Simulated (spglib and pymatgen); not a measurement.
A powder of BaAl9Ni2 is hexagonal.

Simulated powder pattern, Cu Kα, λ = 1.54184 Å (kinematic, ideal powder, no thermal factors, no anomalous dispersion; the 18 strongest lines at most, above 1 %, up to 2θ = 90°):

```tsv
2θ (°)	I/Imax (%)
22.45	21
22.49	98
25.99	11
31.99	100
34.63	58
34.66	23
45.83	25
45.89	58
45.91	40
51.63	20
51.68	40
62.12	13
66.88	25
66.93	19
71.61	11
80.54	12
89.29	13
89.34	15
```

Q: Index the lines and give the lattice centring and cell parameters.

A: Centring P, a = b = 7.907 Å, c = 3.960 Å, α = β = 90.00°, γ = 120.00°. Lines: 22.45° (0001), 22.49° (1 1 -2 0), 25.99° (1 0 -1 1), 31.99° (1 1 -2 1), 34.63° (2 0 -2 1), 34.66° (2 1 -3 0), 45.83° (0002), 45.89° (3 0 -3 1), 45.91° (2 2 -4 0), 51.63° (1 1 -2 2), 51.68° (2 2 -4 1), 62.12° (4 1 -5 0), 66.88° (2 2 -4 2), 66.93° (4 1 -5 1), 71.61° (3 3 -6 0), 80.54° (4 1 -5 2), 89.29° (3 3 -6 2), 89.34° (6 0 -6 1). The structure behind the pattern has space group P6/mmm (No. 191); the lines alone need not fix it.

Structure: Materials Project mp-12549, relaxed with DFT. (spglib and pymatgen; tolerance 0.01 Å.)
